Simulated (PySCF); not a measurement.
Gas-phase reaction: 2 WO2(OH)2 = W2O6 + 2 H2 + 2 O

Computed with PySCF (xtb for GFN2) and rigid-rotor harmonic-oscillator thermochemistry at 1 bar. † marks an energy on the PBE0/def2-TZVP geometry and frequencies; other levels use their own. MP2 freezes the core. Open shells (unrestricted): O (multiplicity 3); the rest are closed-shell singlets. GFN2 has no spin-polarisation term. Spin-orbit splitting is ignored; it lowers the true energy and changes the entropy of O. B3LYP is the form with VWN-RPA correlation. W: scalar-relativistic def2 core potential, no spin-orbit coupling. W2O6: computed as isolated molecules; such fragments, hydroxides, amides, oligomers or adducts are transient or little studied in the gas. MP2 isn't extrapolated to the basis-set limit. Warning, point group unlike the PBE0 one: WO2(OH)2 (GFN2-xTB).

```csv
level,"ΔH°(298 K), kJ"
B3LYP/def2-TZVP†,[?]
BLYP/def2-TZVP†,[?]
GFN2-xTB,1814
HF/def2-TZVP†,[?]
M06-2X/def2-TZVP†,1143
MP2/def2-TZVPP†,1133
r2SCAN/def2-TZVP†,[?]
ωB97M-V/def2-TZVP†,1135
```

Task: Some entries are withheld; supply them.

Result: 
- B3LYP/def2-TZVP†, ΔH°(298 K), kJ: 1119
- BLYP/def2-TZVP†, ΔH°(298 K), kJ: 1132
- HF/def2-TZVP†, ΔH°(298 K), kJ: 724
- r2SCAN/def2-TZVP†, ΔH°(298 K), kJ: 1130
